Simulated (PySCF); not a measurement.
C₃H₄O, SMILES `C=CC=O` (C–C–C–O torsion 180°), neutral singlet in the gas phase. 

Cartesian coordinates (Å):
SMILES: C=CC=O
```xyz
8

C     -1.1966    -0.2020    -0.0573
C     -0.0800     0.5006    -0.1735
C      1.2264    -0.1119     0.1070
O      2.2763     0.4669     0.0212
H     -1.1692    -1.2423     0.2468
H     -2.1697     0.2249    -0.2577
H     -0.0728     1.5410    -0.4749
H      1.1856    -1.1770     0.4128
```
Charge 0, spin multiplicity 1.

All levels are single points at this geometry (CAM-B3LYP-D3(BJ)/def2-TZVP); Pople sets use spherical d functions. Orbital energies aren't observables, and empty levels follow the basis.

```json
[
 {"level": "CAM-B3LYP-D3(BJ)/def2-TZVP in PySCF", "HOMO (eV)": "-9.08", "LUMO (eV)": "-0.69", "gap (eV)": "8.39", "dipole (D)": "3.33", "vertical IE, Delta-SCF (eV)": "–"},
 {"level": "PBE-D3(BJ)/def2-TZVP in PySCF", "HOMO (eV)": "-5.93", "LUMO (eV)": "-2.90", "gap (eV)": "3.04", "dipole (D)": "3.11", "vertical IE, Delta-SCF (eV)": "–"},
 {"level": "B3LYP/6-311+G** in PySCF", "HOMO (eV)": "-7.41", "LUMO (eV)": "-2.17", "gap (eV)": "5.24", "dipole (D)": "3.41", "vertical IE, Delta-SCF (eV)": "–"},
 {"level": "HF/3-21G in PySCF", "HOMO (eV)": "-10.81", "LUMO (eV)": "2.62", "gap (eV)": "13.43", "dipole (D)": "3.44", "vertical IE, Delta-SCF (eV)": "–"},
 {"level": "HF/6-31G* in PySCF", "HOMO (eV)": "-10.81", "LUMO (eV)": "2.61", "gap (eV)": "13.42", "dipole (D)": "3.61", "vertical IE, Delta-SCF (eV)": "–"},
 {"level": "HF/STO-3G in PySCF", "HOMO (eV)": "-8.87", "LUMO (eV)": "6.13", "gap (eV)": "15.00", "dipole (D)": "1.98", "vertical IE, Delta-SCF (eV)": "–"}
]
```
